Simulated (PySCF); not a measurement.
Gas-phase reaction: Al + CH₃ = AlCH₃

Method: PySCF energies plus ideal-gas RRHO corrections (1 bar). † marks an energy on the PBE0/def2-TZVP geometry and frequencies; other levels use their own. MP2 and CCSD(T) freeze the core. Open shells (unrestricted): Al (multiplicity 2, electronic degeneracy 6), CH₃ (multiplicity 2); the rest are closed-shell singlets. Spin-orbit splitting is ignored; it lowers the true energy and changes the entropy of Al. B3LYP is the form with VWN-RPA correlation. AlCH₃: computed as isolated molecules; such fragments, hydroxides, amides, oligomers or adducts are transient or little studied in the gas. MP2 isn't extrapolated to the basis-set limit; its ΔH°(298 K) is -288.5 kJ in def2-SVP and -300.0 kJ in def2-TZVPP. CCSD(T) isn't extrapolated to the basis-set limit; its ΔH°(298 K) is -282.1 kJ in def2-SVP and -290.2 kJ in def2-TZVPP. The harmonic model lacks anharmonicity and excited electronic states, which grow with temperature; levels with a mode under 35 cm⁻¹ are left out.

| level | ΔE electronic, kJ | ΔH°(298 K), kJ | ΔS°(298 K), J/K | ΔG°(2500 K), kJ |
|---|---|---|---|---|
| B3LYP/def2-TZVP† | -285 | -280 | -119 | 22 |
| BLYP/def2-TZVP† | -283 | -278 | -119 | 24 |
| CCSD(T)/def2-SVP† | -287 | -282 | -119 | 20 |
| CCSD(T)/def2-TZVPP† | -295 | -290 | -119 | 12 |
| M06-2X/def2-TZVP† | -315 | -310 | -119 | -8 |
| MP2/def2-SVP† | -293 | -288 | -119 | 14 |
| PBE/def2-SVP | -304 | -300 | -119 | 2 |
| PBE0/def2-QZVP† | -291 | -286 | -119 | 16 |
| PBE0/def2-SVP† | -295 | -291 | -119 | 11 |
| PBE0/def2-TZVP | -290 | -286 | -119 | 16 |
| LDA/def2-TZVP† | -357 | -352 | -119 | -50 |
ΔH° is lowest at LDA/def2-TZVP† and highest at BLYP/def2-TZVP†. No reference value is set beside these.
